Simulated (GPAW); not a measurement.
## 1 ML Fe on Ag(111), fcc site, 1 substrate layers: a ladder in the k mesh

Aim: see how far moments and order energies of 1 ML Fe on Ag(111), fcc site, 1 substrate layers move with the k mesh, and what each rung costs.

Main program and level: GPAW 26.7.0; revPBE; plane waves with GPAW's PAW setups, scalar-relativistic.

**1. Set-up**

The cell holds 2 atoms: 1 Ag and 1 Fe. Cell: a = 2.889 Å, b = 2.889 Å, c = 16.129 Å, α = 90.0°, β = 90.0°, γ = 120.0°. pseudomorphic film on the substrate's lattice, hard-sphere layer spacings, unrelaxed, 14 A of vacuum. Vacuum lies along c.

**2. Rung 1 (mesh 4×4×1), start ferro +**

The ladder starts at a coarse mesh; cost grows with the number of points.

Input file order1.py:

```python
import json
import numpy as np
from ase import Atoms
from ase.parallel import paropen, parprint
from gpaw import GPAW

atoms = Atoms(['Ag', 'Fe'],
    cell=[[2.888885, 0.0, 0.0],
         [-1.444442, 2.501848, 0.0],
         [0.0, 0.0, 16.128878]],
    scaled_positions=[[0.0, 0.0, 0.434004],
         [0.666667, 0.333333, 0.565996]],
    pbc=True,
    magmoms=[0.0, 2.8])
atoms.calc = GPAW(mode={'name': 'pw', 'ecut': 550},
    xc='revPBE',
    kpts={'size': (4, 4, 1), 'gamma': True},
    occupations={'name': 'fermi-dirac', 'width': 0.1},
    convergence={'density': 1e-05, 'energy': 1e-05},
    maxiter=200,
    symmetry={'tolerance': 1e-4},
    txt='order1.txt')
e = atoms.get_potential_energy(force_consistent=True)
res = {'free_energy': e, 'energy_sigma0': atoms.get_potential_energy(), 'fermi_energy': atoms.calc.get_fermi_level()}
res['moments'] = atoms.get_magnetic_moments().tolist()
res['total'] = atoms.get_magnetic_moment()
parprint('site moments (muB):', np.round(res['moments'], 3))
parprint(f"total moment: {res['total']:.3f} muB")
parprint(f'free energy: {e:.6f} eV')
atoms.calc.write('order1.gpw')
with paropen('results.json', 'w') as f:
    json.dump(res, f)
```

Run with:

```sh
OMP_NUM_THREADS=1 mpirun -n 2 gpaw python order1.py > order1.log
```

Numbers of over 12 decimals in the logs are rounded to 6 here.

Log:

```text
site moments (muB): [0.017 2.972]
total moment: 3.096 muB
free energy: -9.210406 eV

--- order1.txt ---
Input parameters:
  mode=PW(ecut=550),
  convergence={'density': 1e-05, 'energy': 1e-05},
  kpts=MonkhorstPack(size=(4, 4, 1), gamma=True),
  maxiter=200,
  occupations=Occupations(name='fermi-dirac', width=0.1),
  symmetry=Symmetry(tolerance=0.0001),
  xc=XC(name='revPBE')

Diagonalizing LCAO Hamiltonian
Converting LCAO to pw mode

           Fe

       Ag

Atoms  # Å, Bohr magnetons
|   | symbol |        x |        y |        z |    initial magnetic moments |
|---|--------|----------|----------|----------|-----------------------------|
| 0 |     Ag | 0.000000 | 0.000000 | 6.999998 | ( 0.0000,  0.0000,  0.0000) |
| 1 |     Fe | 1.444444 | 0.833948 | 9.128880 | ( 0.0000,  0.0000,  2.8000) |

Unit cell  # Å
| periodic |         x |        y |         z |   lengths |     angles |
|----------|-----------|----------|-----------|-----------|------------|
|      yes |  2.888885 | 0.000000 |  0.000000 |  2.888885 |  90.000000 |
|      yes | -1.444442 | 2.501848 |  0.000000 |  2.888885 |  90.000000 |
|      yes |  0.000000 | 0.000000 | 16.128878 | 16.128878 | 119.999989 |

Number of symmetries: 6

BZ-sampling:
  Number of BZ points: 16
  Number of IBZ points: 4

  Monkhorst-Pack size: [4, 4, 1]
  Monkhorst-Pack shift: [0.125, 0.125, 0.0]

Plane wave coefficients: 3469
Cutoff: 550.0 eV

Spin-components: 2 (collinear spins)
Bands:           21
Projectors:      12
Spin-degeneracy: 1
Datatype:        complex128

Parallelization:
  kpt:    2
  domain: 1
  band:   1

Density:
  Valence electrons: 25.0
  Components: 2
  Grid points: [16 16 90]
  Charge: 0.0  # |e|

Potential:
  Grid points: [16 16 90]

[... setups left out ...]
Reference energy: -179227.183049  # eV

eigensolver:
  PPCG
  Converge bands: occupied
  niter=2

density mixing:
  MSR1-Mixer
  Pratt-step length: 0.05
  Maximum mixing coefficient: 0.75
  Old densities: 10
  SVD Regularization: 0.005
  Good broyden scale: 1.0
  Trust region scale: 1.0
  Backstep threshold: 4.0
  History deletion threshold: 6.0
  Fourier metric: weight=20.0, sigma=0.015

occupation numbers:
  Fermi-Dirac:
    width: 0.1000  # eV

poisson solver:
  ecut: 4400.0  # eV

xc functional:
  name: revPBE with 2 nearest neighbor stencil

convergence criteria:
- Maximum integral of absolute [dens]ity change: 1e-05 electrons / valence electron
- Maximum [total energy] change in last 3 cyles: 1e-05 eV / valence electron
- Maximum integral of absolute [eigenst]ate change: 4e-08 eV^2 / valence electron
maximum number of iterations: 200

SCF iterations
|iter     |      energy | eigst |  dens |  magmom |
|---------|-------------|-------|-------|---------|
|iter:   1|       0s |  -11.220556 | -0.16 |       |  +2.8039|
|iter:   2|       1s |   -9.236240 | -1.26 | -0.76 |  +2.7598|
|iter:   3|       1s |   -9.181582 | -2.60 | -1.15 |  +2.7688|
|iter:   4|       2s |   -9.093882 | -2.31 | -1.20 |  +2.7986|
|iter:   5|       2s |   -9.105990 | -2.41 | -1.37 |  +2.8403|
|iter:   6|       3s |   -9.136392 | -2.87 | -1.55 |  +2.8981|
|iter:   7|       3s |   -9.157977 | -2.82 | -1.72 |  +2.9731|
|iter:   8|       4s |   -9.160309 | -3.20 | -2.11 |  +3.0215|
|iter:   9|       4s |   -9.161436 | -4.03 | -2.38 |  +3.0682|
|iter:  10|       4s |   -9.160568 | -4.46 | -2.38 |  +3.0923|
|iter:  11|       5s |   -9.160433 | -4.93 | -2.71 |  +3.0946|
|iter:  12|       6s |   -9.160435c| -5.42 | -3.06 |  +3.0969|
|iter:  13|       6s |   -9.160450c| -6.32 | -3.48 |  +3.0952|
|iter:  14|       6s |   -9.160453c| -6.98 | -3.88 |  +3.0956|
|iter:  15|       7s |   -9.160451c| -7.79c| -4.43 |  +3.0957|
|iter:  16|       7s |   -9.160449c| -8.19c| -4.66 |  +3.0960|
|iter:  17|       7s |   -9.160448c| -8.17c| -5.11c|  +3.0962|

Converged in 17 steps
Energy contributions relative to reference atoms: (reference = -179227.183049)

Energy contributions:
  Kinetic:           7.535226
  Coulomb:          -7.411669
  Zero:              0.181465
  External:          0.000000
  Xc:               -9.415511
  Entropy:          -0.099917
  Spinorbit:         0.000000
  ----------------------------
  Free energy:      -9.210406
  Extrapolated:     -9.160448

dipole moment: (-2.380083, -9.040551, -0.010076)  # |e|*Ang

Total magnetic moment: (0.000000, 0.000000, 3.096188)

Local magnetic moments
|        x |        y |        z |
|----------|----------|----------|
| 0.000000 | 0.000000 | 0.016755 |  # Ag   0
| 0.000000 | 0.000000 | 2.971502 |  # Fe   1

Fermi level: -0.829
Eigenvalues  # (at kpt = [0.000, 0.000, 0.000])
| band index |      eig [eV] | occ [0-1] |      eig [eV] | occ [0-1] |
|------------|---------------|-----------|---------------|-----------|
|          0 |       -56.414 |     1.000 |       -56.377 |     1.000 |
|        ... |               |           |               |           |
|          5 |        -5.561 |     1.000 |        -5.539 |     1.000 |
|          6 |        -5.561 |     1.000 |        -5.539 |     1.000 |
|          7 |        -4.685 |     1.000 |        -4.564 |     1.000 |
|          8 |        -4.685 |     1.000 |        -4.564 |     1.000 |
|          9 |        -4.336 |     1.000 |        -3.365 |     1.000 |
|         10 |        -3.229 |     1.000 |        -0.882 |     0.630 |
|         11 |        -3.229 |     1.000 |        -0.576 |     0.074 |
|         12 |        -2.985 |     1.000 |        -0.576 |     0.074 |
|         13 |        -2.985 |     1.000 |        -0.105 |     0.001 |
|         14 |        -2.938 |     1.000 |         0.224 |     0.000 |
|         15 |        -0.397 |     0.013 |         0.224 |     0.000 |
|         16 |         3.200 |     0.000 |         3.268 |     0.000 |
|         17 |         3.244 |     0.000 |         3.421 |     0.000 |
|         18 |         5.205 |     0.000 |         5.292 |     0.000 |
|         19 |         5.998 |     0.000 |         6.225 |     0.000 |
|         20 |         9.170 |     0.000 |         9.314 |     0.000 |

No gap
No difference between direct/indirect transitions
```

It took 11 s on 2 MPI ranks of Intel Xeon Platinum 8559C (Emerald Rapids), shared host; peak memory 0.45 GiB; 22 s of CPU time.

Read from the output:

```yaml
magnetization: 3.096 μB
final_state: ferromagnetic
largest_moment: 2.971 μB
```

After 17 cycles the largest moment stands at 2.97 μB.

**3. Rung 1 (mesh 4×2×1), start antiferro q=(0,1/2,0) +-**

The second start gives the energy difference between the two end states, the quantity that is followed up the ladder. Its q is in fractions of the reciprocal vectors of the first run's cell.

Input file order2.py:

```python
import json
import numpy as np
from ase import Atoms
from ase.parallel import paropen, parprint
from gpaw import GPAW

atoms = Atoms(['Ag', 'Ag', 'Fe', 'Fe'],
    cell=[[2.888885, 0.0, 0.0],
         [-2.888884, 5.003696, 0.0],
         [0.0, 0.0, 16.128878]],
    scaled_positions=[[0.0, 0.0, 0.434004],
         [0.0, 0.5, 0.434004],
         [0.666667, 0.1666665, 0.565996],
         [0.666667, 0.6666665, 0.565996]],
    pbc=True,
    magmoms=[0.0, 0.0, 2.8, -2.8])
atoms.calc = GPAW(mode={'name': 'pw', 'ecut': 550},
    xc='revPBE',
    kpts={'size': (4, 2, 1), 'gamma': True},
    occupations={'name': 'fermi-dirac', 'width': 0.1},
    convergence={'density': 1e-05, 'energy': 1e-05},
    maxiter=200,
    symmetry={'tolerance': 1e-4},
    txt='order2.txt')
e = atoms.get_potential_energy(force_consistent=True)
res = {'free_energy': e, 'energy_sigma0': atoms.get_potential_energy(), 'fermi_energy': atoms.calc.get_fermi_level()}
res['moments'] = atoms.get_magnetic_moments().tolist()
res['total'] = atoms.get_magnetic_moment()
parprint('site moments (muB):', np.round(res['moments'], 3))
parprint(f"total moment: {res['total']:.3f} muB")
parprint(f'free energy: {e:.6f} eV')
atoms.calc.write('order2.gpw')
with paropen('results.json', 'w') as f:
    json.dump(res, f)
```

Run with:

```sh
OMP_NUM_THREADS=1 mpirun -n 2 gpaw python order2.py > order2.log
```

Log:

```text
site moments (muB): [-2.000e-03  2.000e-03  2.894e+00 -2.894e+00]
total moment: 0.000 muB
free energy: -18.262199 eV

--- order2.txt ---
Input parameters:
  mode=PW(ecut=550),
  convergence={'density': 1e-05, 'energy': 1e-05},
  kpts=MonkhorstPack(size=(4, 2, 1), gamma=True),
  maxiter=200,
  occupations=Occupations(name='fermi-dirac', width=0.1),
  symmetry=Symmetry(tolerance=0.0001),
  xc=XC(name='revPBE')

Diagonalizing LCAO Hamiltonian
Converting LCAO to pw mode

             Fe

               Fe
         Ag

           Ag

Atoms  # Å, Bohr magnetons
|   | symbol |         x |        y |        z |    initial magnetic moments |
|---|--------|-----------|----------|----------|-----------------------------|
| 0 |     Ag |  0.000000 | 0.000000 | 6.999998 | ( 0.0000,  0.0000,  0.0000) |
| 1 |     Ag | -1.444442 | 2.501848 | 6.999998 | ( 0.0000,  0.0000,  0.0000) |
| 2 |     Fe |  1.444444 | 0.833948 | 9.128880 | ( 0.0000,  0.0000,  2.8000) |
| 3 |     Fe |  0.000002 | 3.335796 | 9.128880 | ( 0.0000,  0.0000, -2.8000) |

Number of symmetries: 1

BZ-sampling:
  Number of BZ points: 8
  Number of IBZ points: 6

  Monkhorst-Pack size: [4, 2, 1]
  Monkhorst-Pack shift: [0.125, 0.25, 0.0]

Plane wave coefficients: 6860
Cutoff: 550.0 eV

Spin-components: 2 (collinear spins)
Bands:           34
Projectors:      24
Spin-degeneracy: 1
Datatype:        complex128

Parallelization:
  kpt:    2
  domain: 1
  band:   1

Density:
  Valence electrons: 50.0
  Components: 2
  Grid points: [16 32 90]
  Charge: 0.0  # |e|

Potential:
  Grid points: [16 32 90]

[... setups left out ...]
Reference energy: -358454.366098  # eV

[...]
|iter:  33|      45s |  -18.157778c| -7.87c| -4.89 |  +0.0000|
|iter:  34|      46s |  -18.157771c| -8.07c| -5.26c|  +0.0000|

Converged in 34 steps
Energy contributions relative to reference atoms: (reference = -358454.366098)

Energy contributions:
  Kinetic:          15.807612
  Coulomb:         -15.396449
  Zero:              0.357308
  External:          0.000000
  Xc:              -18.821816
  Entropy:          -0.208855
  Spinorbit:         0.000000
  ----------------------------
  Free energy:     -18.262199
  Extrapolated:    -18.157771

dipole moment: (-4.787299, -18.047782, -0.034992)  # |e|*Ang

Total magnetic moment: (0.000000, 0.000000, 0.000001)

Local magnetic moments
|        x |        y |         z |
|----------|----------|-----------|
| 0.000000 | 0.000000 | -0.002178 |  # Ag   0
| 0.000000 | 0.000000 |  0.002178 |  # Ag   1
| 0.000000 | 0.000000 |  2.894196 |  # Fe   2
| 0.000000 | 0.000000 | -2.894196 |  # Fe   3

Fermi level: -0.671
Eigenvalues  # (at kpt = [0.000, 0.000, 0.000])
| band index |      eig [eV] | occ [0-1] |      eig [eV] | occ [0-1] |
|------------|---------------|-----------|---------------|-----------|
|          0 |       -56.284 |     1.000 |       -56.284 |     1.000 |
|        ... |               |           |               |           |
|         17 |        -3.735 |     1.000 |        -3.735 |     1.000 |
|         18 |        -3.637 |     1.000 |        -3.637 |     1.000 |
|         19 |        -3.404 |     1.000 |        -3.404 |     1.000 |
|         20 |        -3.003 |     1.000 |        -3.003 |     1.000 |
[...]
|         30 |         1.066 |     0.000 |         1.066 |     0.000 |
|         31 |         3.199 |     0.000 |         3.199 |     0.000 |
|         32 |         3.307 |     0.000 |         3.307 |     0.000 |
|         33 |         3.893 |     0.000 |         3.893 |     0.000 |

No gap
No difference between direct/indirect transitions
```

It took 52 s on 2 MPI ranks; peak memory 0.59 GiB; 1.7 min of CPU time.

Spin moment in the augmentation sphere by atom:

| atom | spin moment in the augmentation sphere (μB) |
| --- | --- |
| Ag1 | 0.00 |
| Ag2 | 0.00 |
| Fe3 | 2.89 |
| Fe4 | -2.89 |

Read from the output:

```yaml
magnetization: 0 μB
final_state: antiferromagnetic
```

This start lies +79.3 meV a seeded atom from the first; its largest moment is 2.89 μB.

**4. Rung 2 (mesh 6×6×1), start ferro +**

order1.py is the script of step 2 with these lines changed:

```diff
@@ -16,3 +16,3 @@
     xc='revPBE',
-    kpts={'size': (4, 4, 1), 'gamma': True},
+    kpts={'size': (6, 6, 1), 'gamma': True},
     occupations={'name': 'fermi-dirac', 'width': 0.1},
```

Run with:

```sh
OMP_NUM_THREADS=1 mpirun -n 2 gpaw python order1.py > order1.log
```

Log:

```text
site moments (muB): [0.012 2.971]
total moment: 3.030 muB
free energy: -9.239654 eV

--- order1.txt ---
Input parameters:
  mode=PW(ecut=550),
  convergence={'density': 1e-05, 'energy': 1e-05},
  kpts=MonkhorstPack(size=(6, 6, 1), gamma=True),
  maxiter=200,
  occupations=Occupations(name='fermi-dirac', width=0.1),
  symmetry=Symmetry(tolerance=0.0001),
  xc=XC(name='revPBE')

Diagonalizing LCAO Hamiltonian
[...]
|          7 |        -4.607 |     1.000 |        -4.495 |     1.000 |
|          8 |        -4.607 |     1.000 |        -4.495 |     1.000 |
[...]
|         17 |         3.274 |     0.000 |         3.380 |     0.000 |
|         18 |         5.199 |     0.000 |         5.249 |     0.000 |
|         19 |         6.019 |     0.000 |         6.193 |     0.000 |
|         20 |         9.188 |     0.000 |         9.273 |     0.000 |

No gap
No difference between direct/indirect transitions

[key lines of the parts left out:]
Free energy:      -9.239654
Converged in 18 steps
dipole moment: (-2.377276, -9.044508, -0.017817)  # |e|*Ang
Fermi level: -0.704
```

Elapsed: 15 s, on 2 MPI ranks; peak memory 0.46 GiB.

This step gave:

- magnetization: 3.030 μB
- final state: ferromagnetic
- largest moment: 2.971 μB

The largest moment is that of rung 1, at 1.4 times its CPU time.

**5. Rung 2 (mesh 6×3×1), start antiferro q=(0,1/2,0) +-**

order2.py is the script of step 3 with these lines changed:

```diff
@@ -18,3 +18,3 @@
     xc='revPBE',
-    kpts={'size': (4, 2, 1), 'gamma': True},
+    kpts={'size': (6, 3, 1), 'gamma': True},
     occupations={'name': 'fermi-dirac', 'width': 0.1},
```

Run with:

```sh
OMP_NUM_THREADS=1 mpirun -n 2 gpaw python order2.py > order2.log
```

Log:

```text
site moments (muB): [ 2.000e-03 -2.000e-03  2.921e+00 -2.921e+00]
total moment: -0.000 muB
free energy: -18.395356 eV

--- order2.txt ---
Input parameters:
  mode=PW(ecut=550),
  convergence={'density': 1e-05, 'energy': 1e-05},
  kpts=MonkhorstPack(size=(6, 3, 1), gamma=True),
  maxiter=200,
  occupations=Occupations(name='fermi-dirac', width=0.1),
  symmetry=Symmetry(tolerance=0.0001),
  xc=XC(name='revPBE')

[...]
|         19 |        -3.410 |     1.000 |        -3.410 |     1.000 |
|         20 |        -3.001 |     1.000 |        -3.001 |     1.000 |
[...]
|         30 |         1.093 |     0.000 |         1.093 |     0.000 |
|         31 |         3.186 |     0.000 |         3.186 |     0.000 |
|         32 |         3.305 |     0.000 |         3.305 |     0.000 |
|         33 |         3.907 |     0.000 |         3.907 |     0.000 |

No gap
No difference between direct/indirect transitions

[key lines of the parts left out:]
Free energy:     -18.395356
Converged in 27 steps
dipole moment: (-4.769916, -18.069360, -0.039501)  # |e|*Ang
Fermi level: -0.680
```

Wall time 63 s (2 MPI ranks); peak memory 0.68 GiB.

This step gave:

- magnetization: 0 μB
- final state: antiferromagnetic
- largest moment: 2.921 μB

This start lies +42.0 meV a seeded atom from the first, a change of -37.3 meV since rung 1; its largest moment is 2.92 μB.

**6. Rung 3 (mesh 8×8×1), start ferro +**

order1.py is the script of step 4 with these lines changed:

```diff
@@ -16,3 +16,3 @@
     xc='revPBE',
-    kpts={'size': (6, 6, 1), 'gamma': True},
+    kpts={'size': (8, 8, 1), 'gamma': True},
     occupations={'name': 'fermi-dirac', 'width': 0.1},
```

Run with:

```sh
OMP_NUM_THREADS=1 mpirun -n 2 gpaw python order1.py > order1.log
```

Log:

```text
site moments (muB): [0.007 2.956]
total moment: 2.999 muB
free energy: -9.302688 eV

--- order1.txt ---
Input parameters:
  mode=PW(ecut=550),
  convergence={'density': 1e-05, 'energy': 1e-05},
  kpts=MonkhorstPack(size=(8, 8, 1), gamma=True),
  maxiter=200,
  occupations=Occupations(name='fermi-dirac', width=0.1),
  symmetry=Symmetry(tolerance=0.0001),
  xc=XC(name='revPBE')

Diagonalizing LCAO Hamiltonian
[...]
|          7 |        -4.584 |     1.000 |        -4.478 |     1.000 |
|          8 |        -4.584 |     1.000 |        -4.478 |     1.000 |
[...]
|         17 |         3.280 |     0.000 |         3.364 |     0.000 |
|         18 |         5.199 |     0.000 |         5.241 |     0.000 |
|         19 |         6.029 |     0.000 |         6.177 |     0.000 |
|         20 |         9.194 |     0.000 |         9.259 |     0.000 |

No gap
No difference between direct/indirect transitions

[key lines of the parts left out:]
Free energy:      -9.302688
Converged in 17 steps
dipole moment: (-2.383160, -9.041025, -0.018806)  # |e|*Ang
Fermi level: -0.670
```

Elapsed: 19 s, on 2 MPI ranks; peak memory 0.47 GiB.

Numbers from this step:

```
magnetization  : 2.999 μB
final state    : ferromagnetic
largest moment : 2.956 μB
```

The largest moment moves by -0.01 μB from rung 2, at 1.2 times its CPU time.

**7. Rung 3 (mesh 8×4×1), start antiferro q=(0,1/2,0) +-**

order2.py is the script of step 5 with these lines changed:

```diff
@@ -18,3 +18,3 @@
     xc='revPBE',
-    kpts={'size': (6, 3, 1), 'gamma': True},
+    kpts={'size': (8, 4, 1), 'gamma': True},
     occupations={'name': 'fermi-dirac', 'width': 0.1},
```

Run with:

```sh
OMP_NUM_THREADS=1 mpirun -n 2 gpaw python order2.py > order2.log
```

Log:

```text
site moments (muB): [ 0.004 -0.004  2.928 -2.928]
total moment: 0.000 muB
free energy: -18.432283 eV

--- order2.txt ---
Input parameters:
  mode=PW(ecut=550),
  convergence={'density': 1e-05, 'energy': 1e-05},
  kpts=MonkhorstPack(size=(8, 4, 1), gamma=True),
  maxiter=200,
  occupations=Occupations(name='fermi-dirac', width=0.1),
  symmetry=Symmetry(tolerance=0.0001),
  xc=XC(name='revPBE')

[...]
|         19 |        -3.371 |     1.000 |        -3.371 |     1.000 |
|         20 |        -3.011 |     1.000 |        -3.011 |     1.000 |
[...]
|         30 |         1.116 |     0.000 |         1.116 |     0.000 |
|         31 |         3.188 |     0.000 |         3.188 |     0.000 |
|         32 |         3.302 |     0.000 |         3.302 |     0.000 |
|         33 |         3.910 |     0.000 |         3.910 |     0.000 |

No gap
No difference between direct/indirect transitions

[key lines of the parts left out:]
Free energy:     -18.432283
Converged in 37 steps
dipole moment: (-4.770167, -18.072610, -0.034134)  # |e|*Ang
Fermi level: -0.682
```

Elapsed: 2.5 min, on 2 MPI ranks; peak memory 0.75 GiB.

Numbers from this step:

* magnetization: 0 μB
* final state: antiferromagnetic
* largest moment: 2.928 μB

This start lies +86.5 meV a seeded atom from the first, a change of +44.6 meV since rung 2; its largest moment is 2.93 μB.

(Part 1 of 2 ends here.)

[Logs and program files are shortened in this print: banners, set-up blocks, solver, clock and traceback lines can be left out without a mark of their own.]

[Logs are printed without paths, hosts, clocks, repeated set-up lines and the standing remarks that a program may print on its own settings, such as how far it seeks lower states.]

[Hosts, paths, dates, database ids (printed as entryN), source tags and the programs' standing remarks are cut or masked in the printed files.]

[Where a cell is said to come from a database of computed structures, the database is the Materials Project.]
